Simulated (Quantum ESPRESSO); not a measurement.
Quantum ESPRESSO run on CsI (P1, 2 atoms in the cell): self-consistent single point

Computed with PBE, PseudoDojo standard norm-conserving (PBE) pseudopotentials (plane waves; Quantum ESPRESSO 7.5).

Input as run:

```fortran
&CONTROL
    calculation = 'scf'
    outdir = './work'
    pseudo_dir = './'
    verbosity = 'high'
    tprnfor = .true.
    tstress = .true.
/
&SYSTEM
    ibrav = 0
    nat = 2
    ntyp = 2
    ecutwfc = 70
    occupations = 'smearing'
    smearing = 'fd'
    degauss = 0.0036749
/
&ELECTRONS
    conv_thr = 1.0d-10
/
ATOMIC_SPECIES
Cs   132.9055  Cs.upf
I    126.9045  I.upf
ATOMIC_POSITIONS {alat}
Cs   -0.0021680000   -0.0036730000   -0.0002980000
I     0.5021680000    0.5036730000    0.5002980000
K_POINTS {automatic}
5 5 5  0 0 0
CELL_PARAMETERS {angstrom}
   4.6652100000     0.0000000000     0.0000000000
   0.0000000000     4.6652100000     0.0000000000
   0.0000000000     0.0000000000     4.6652100000
```

Output, abridged:

```
     G-vector sticks info
     --------------------
     sticks:   dense  smooth     PW     G-vecs:    dense   smooth      PW
     Sum        1741    1741    489                54339    54339    8121

     bravais-lattice index     =            0
     lattice parameter (alat)  =       8.8160  a.u.
     unit-cell volume          =     685.1887 (a.u.)^3
     number of atoms/cell      =            2
     number of atomic types    =            2
     number of electrons       =        16.00
     number of Kohn-Sham states=           12
     kinetic-energy cutoff     =      70.0000  Ry
     charge density cutoff     =     280.0000  Ry
     scf convergence threshold =      1.0E-10
     mixing beta               =       0.7000
     number of iterations used =            8  plain     mixing
     Exchange-correlation= PBE
                           (   1   4   3   4   0   0   0)

     crystal axes: (cart. coord. in units of alat)
               a(1) = (   1.000000   0.000000   0.000000 )
               a(2) = (   0.000000   1.000000   0.000000 )
               a(3) = (   0.000000   0.000000   1.000000 )

     reciprocal axes: (cart. coord. in units 2 pi/alat)
               b(1) = (  1.000000  0.000000  0.000000 )
               b(2) = (  0.000000  1.000000  0.000000 )
               b(3) = (  0.000000  0.000000  1.000000 )

     ./Cs.upf
     Pseudo is Norm-conserving + core correction, Zval =  9.0
     Using radial grid of 2414 points,  8 beta functions with:

     ./I.upf
     Pseudo is Norm-conserving + core correction, Zval =  7.0
     Using radial grid of 1188 points,  8 beta functions with:

     atomic species   valence    mass     pseudopotential
     Cs                9.00   132.90550     Cs( 1.00)
     I                 7.00   126.90450     I ( 1.00)

     No symmetry found

   Cartesian axes

     site n.     atom                  positions (alat units)
         1        Cs     tau(   1) = (  -0.0021680  -0.0036730  -0.0002980  )
         2        I      tau(   2) = (   0.5021680   0.5036730   0.5002980  )

   Crystallographic axes

     site n.     atom                  positions (cryst. coord.)
         1        Cs     tau(   1) = ( -0.0021680 -0.0036730 -0.0002980  )
         2        I      tau(   2) = (  0.5021680  0.5036730  0.5002980  )

     number of k points=    63  Fermi-Dirac smearing, width (Ry)=  0.0037
                       cart. coord. in units 2pi/alat
        k(    1) = (   0.0000000   0.0000000   0.0000000), wk =   0.0160000
        k(    2) = (   0.0000000   0.0000000   0.2000000), wk =   0.0320000
        k(    3) = (   0.0000000   0.0000000   0.4000000), wk =   0.0320000
   [... 60 lines left out ...]

     Dense  grid:    54339 G-vectors     FFT dimensions: (  48,  48,  48)

     Initial potential from superposition of free atoms

     starting charge      15.9618, renormalised to      16.0000

     Self-consistent Calculation

     iteration #  1     ecut=    70.00 Ry     beta= 0.70
     Davidson diagonalization with overlap

---- Real-time Memory Report at c_bands before calling an iterative solver
           146 MiB given to the printing process from OS
           114 MiB allocation reported by mallinfo(arena+hblkhd)
------------------
     ethr =  1.00E-02,  avg # of iterations =  5.3

     Threshold (ethr) on eigenvalues was too large:
     Diagonalizing with lowered threshold

     Davidson diagonalization with overlap

---- Real-time Memory Report at c_bands before calling an iterative solver
           151 MiB given to the printing process from OS
           115 MiB allocation reported by mallinfo(arena+hblkhd)
------------------
     ethr =  2.21E-04,  avg # of iterations =  5.0

     total energy              =     -72.84480594 Ry
     estimated scf accuracy    <       0.03375210 Ry

     iteration #  2     ecut=    70.00 Ry     beta= 0.70
     Davidson diagonalization with overlap

---- Real-time Memory Report at c_bands before calling an iterative solver
           163 MiB given to the printing process from OS
           131 MiB allocation reported by mallinfo(arena+hblkhd)
------------------
     ethr =  2.11E-04,  avg # of iterations =  3.9

     total energy              =     -72.85454061 Ry
     estimated scf accuracy    <       0.00587632 Ry

     iteration #  3     ecut=    70.00 Ry     beta= 0.70
     Davidson diagonalization with overlap

---- Real-time Memory Report at c_bands before calling an iterative solver
           165 MiB given to the printing process from OS
           133 MiB allocation reported by mallinfo(arena+hblkhd)
------------------
     ethr =  3.67E-05,  avg # of iterations =  3.4

     total energy              =     -72.85572372 Ry
     estimated scf accuracy    <       0.00016489 Ry

   [... 4 blocks of this kind left out ...]

     iteration #  8     ecut=    70.00 Ry     beta= 0.70
     Davidson diagonalization with overlap

---- Real-time Memory Report at c_bands before calling an iterative solver
           173 MiB given to the printing process from OS
           141 MiB allocation reported by mallinfo(arena+hblkhd)
------------------
     ethr =  1.23E-12,  avg # of iterations =  8.7

     total energy              =     -72.85580705 Ry
     estimated scf accuracy    <          3.6E-10 Ry

     iteration #  9     ecut=    70.00 Ry     beta= 0.70
     Davidson diagonalization with overlap

---- Real-time Memory Report at c_bands before calling an iterative solver
           175 MiB given to the printing process from OS
           143 MiB allocation reported by mallinfo(arena+hblkhd)
------------------
     ethr =  1.23E-12,  avg # of iterations =  2.0

     End of self-consistent calculation

          k = 0.0000 0.0000 0.0000 (  6763 PWs)   bands (ev):

   -17.8280  -7.9189  -4.5329  -4.5329  -4.5328   2.5482   2.5487   2.5487
     6.3252   6.9241   6.9259  10.2859

     occupation numbers
     1.0000   1.0000   1.0000   1.0000   1.0000   1.0000   1.0000   1.0000
     0.0000   0.0000   0.0000   0.0000

          k = 0.0000 0.0000 0.2000 (  6791 PWs)   bands (ev):

   -17.8217  -7.9186  -4.5822  -4.5162  -4.5162   1.9961   2.5114   2.5116
     7.0780   7.1472   7.6651  10.1776

     occupation numbers
     1.0000   1.0000   1.0000   1.0000   1.0000   1.0000   1.0000   1.0000
     0.0000   0.0000   0.0000   0.0000

   [... 61 blocks of this kind left out ...]

     the Fermi energy is     5.3270 ev

!    total energy              =     -72.85580705 Ry
     estimated scf accuracy    <          5.7E-12 Ry
     smearing contrib. (-TS)   =      -0.00000000 Ry
     internal energy E=F+TS    =     -72.85580705 Ry

     The total energy is F=E-TS. E is the sum of the following terms:
     one-electron contribution =      -6.39880551 Ry
     hartree contribution      =       8.62557163 Ry
     xc contribution           =     -21.78459794 Ry
     ewald contribution        =     -53.29797523 Ry

     convergence has been achieved in   9 iterations

     Forces acting on atoms (cartesian axes, Ry/au):

     atom    1 type  1   force =     0.00040662    0.00068753    0.00005580
     atom    2 type  2   force =    -0.00040662   -0.00068753   -0.00005580

     Total force =     0.001132     Total SCF correction =     0.000001

          total   stress  (Ry/bohr**3)                   (kbar)     P=       -0.05
  -0.00000033   0.00000024   0.00000002           -0.05        0.04        0.00
   0.00000024  -0.00000037   0.00000003            0.04       -0.05        0.00
   0.00000002   0.00000003  -0.00000031            0.00        0.00       -0.05

   JOB DONE.
```

The run converged in 9 iterations.

The starting cell comes from a database of computed structures (which also holds hypothetical and non-ambient phases and stackings), without a prior relaxation at this level. Its atoms were displaced at random from the sites of space group no. 221.

Cost on one core of a shared machine: roughly 90 s.
